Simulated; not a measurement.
HfO2: one structure

This cell was written in a non-standard basis with a shifted origin.

```yaml
crystal:
  lattice:
    - [-2.75305, -0.71838, -1.59528]
    - [-0.11232, 4.68159, -1.91437]
    - [2.80494, -1.42281, -0.86498]
  atoms:
    - { symbol: Hf, position: [0.48660, 0.91769, 0.60094] }
    - { symbol: O, position: [0.22157, 0.12260, 0.07088] }
    - { symbol: O, position: [0.75163, 0.71278, 0.13100] }
```

**Question.** Reduce this cell to its standard setting and name the space group.

**Answer.** Trigonal, point group -3m, Pearson symbol hR3; the primitive cell holds 3 atoms. Sites, in one of the equivalent choices of origin:

Space group R-3m, hexagonal axes (No. 166); a = 3.262 Å, b = 3.262 Å, c = 14.087 Å, α = 90.00°, β = 90.00°, γ = 120.00°

```
atom  site  symmetry       x       y       z
----  ----  --------  ------  ------  ------
Hf      3a       -3m  0.0000  0.0000  0.0000
O       6c        3m  0.0000  0.0000  0.2650
```

Relaxed structure: PBE, not spin-polarised, no dispersion term. These elements were put into this structure type; it need not be a real phase. By spglib and pymatgen, symprec 0.01 Å.
